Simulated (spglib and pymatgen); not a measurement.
# CsTlI4: a form to analyse

```
CsTlI4
1.0
    7.65476     0.00000     0.00000
    0.00000    19.46864     0.00000
   -2.39358     0.00000     8.51451
Cs Tl I
4 4 16
Direct
  0.19048   0.37207   0.29060
  0.80952   0.62793   0.70940
  0.80952   0.87207   0.20940
  0.19048   0.12793   0.79060
  0.18894   0.62933   0.29597
  0.81106   0.37067   0.70403
  0.81106   0.12933   0.20403
  0.18894   0.87067   0.79597
  0.36923   0.74383   0.86818
  0.63077   0.25617   0.13182
  0.63077   0.24383   0.63182
  0.36923   0.75617   0.36818
  0.27634   0.95125   0.56029
  0.72366   0.04875   0.43971
  0.72366   0.45125   0.93971
  0.27634   0.54875   0.06029
  0.81065   0.66092   0.20380
  0.18935   0.33908   0.79620
  0.18935   0.16092   0.29620
  0.81065   0.83908   0.70380
  0.27100   0.55002   0.57790
  0.72900   0.44998   0.42210
  0.72900   0.05002   0.92210
  0.27100   0.94998   0.07790
```

**Question.** Give the reciprocal lattice vectors (with 2π) and the volume of the Brillouin zone.

**Answer.** rows in 1/Å:
```
0.8208  0.0000  0.2307
0.0000  0.3227  0.0000
0.0000  0.0000  0.7379
```

Zone volume 0.1955 Å⁻³.

**Question.** Reduce the Γ-centred 3×2×3 Monkhorst–Pack mesh by symmetry and time reversal: how many points are left?

**Answer.** 10 of 18.

The structure is the DFT-relaxed one (GGA, GGA+U or r2SCAN) of Materials Project entry mp-28332. Analysis: spglib and pymatgen, 0.01 Å.
